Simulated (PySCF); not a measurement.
Mean polarisability (bohr³) of eight silicon and germanium compounds: PBE beside CAM-B3LYP, computed with PySCF for isolated molecules in the bases named; differences from unrounded values. The eight are the first of their class met in an unordered collection, after screening for sound electronic states; none was chosen by its value. Each molecule has one DFT geometry for both levels.

| molecule | basis | CAM-B3LYP | PBE | difference |
|---|---|---|---|---|
| BFH6O2Si2, SMILES OB(O)[SiH2][SiH2]F | def2-TZVP | 76.1 | … | … |
| C2H6O2Si2, SMILES C1=CO[SiH2][SiH2]O1 | def2-TZVP | 78.1 | 82.5 | 4.5 |
| CH4ClFOSi, SMILES C(O)[Si@@H](F)Cl | def2-TZVP | 51.4 | 54.4 | 2.9 |
| C2H5ClOSi, SMILES C=CO[SiH2]Cl | def2-TZVP | 64.6 | 67.6 | 3.0 |
| C2H6N2OSi, SMILES CN[SiH2]N=C=O | def2-TZVP | 64.5 | 68.2 | 3.7 |
| Ge(H)2(Br)(Me) (CH5BrGe), SMILES [CH3][GeH2][Br] | def2-TZVPD | 66.7 | 69.6 | 2.9 |
| CH7BO2Si, SMILES [SiH3]B(O)OC | def2-TZVP | 62.3 | … | … |
| CH8GeSi, SMILES C[SiH2][GeH3] | def2-TZVP | 74.6 | … | … |

Task: Complete the blanks. (The exact figures need the calculation; the answer reports its results.)

Result: 
- CH8GeSi, SMILES C[SiH2][GeH3], PBE: 77.8
- CH8GeSi, SMILES C[SiH2][GeH3], difference: 3.2
- BFH6O2Si2, SMILES OB(O)[SiH2][SiH2]F, PBE: 81.5
- BFH6O2Si2, SMILES OB(O)[SiH2][SiH2]F, difference: 5.4
- CH7BO2Si, SMILES [SiH3]B(O)OC, PBE: 66.1
- CH7BO2Si, SMILES [SiH3]B(O)OC, difference: 3.9

PBE lies below CAM-B3LYP in 0 and above it in 8 of the eight; the mean signed difference is 3.7 and the largest 5.4 bohr³.
